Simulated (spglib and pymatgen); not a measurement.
KZr₂(AsO₄)₃: trigonal, a = 9.2537 Å, b = 9.2537 Å, c = 24.9322 Å, α = 90.00°, β = 90.00°, γ = 120.00°.

### Question
Give the spacings of the planes (-1 3 1) and (322) and the angle between them.

### Answer
d(-1 3 1) = 3.007 Å, d(322) = 1.819 Å, angle between normals 55.2°; both lie in the zone [4 5 -11].

### Question
Compute d for (-1 3 1) and (0 3 -2) and their interplanar angle.

### Answer
d(-1 3 1) = 3.007 Å, d(0 3 -2) = 2.612 Å, angle between normals 26.9°; both lie in the zone [-9 -2 -3].

### Question
Give the spacings of the planes (210) and (1 3 -2) and the angle between them.

### Answer
d(210) = 3.029 Å, d(1 3 -2) = 2.188 Å, angle between normals 28.7°; both lie in the zone [-2 4 5].

Structure: Materials Project mp-541282, relaxed with DFT. Analysis: spglib and pymatgen, 0.01 Å.
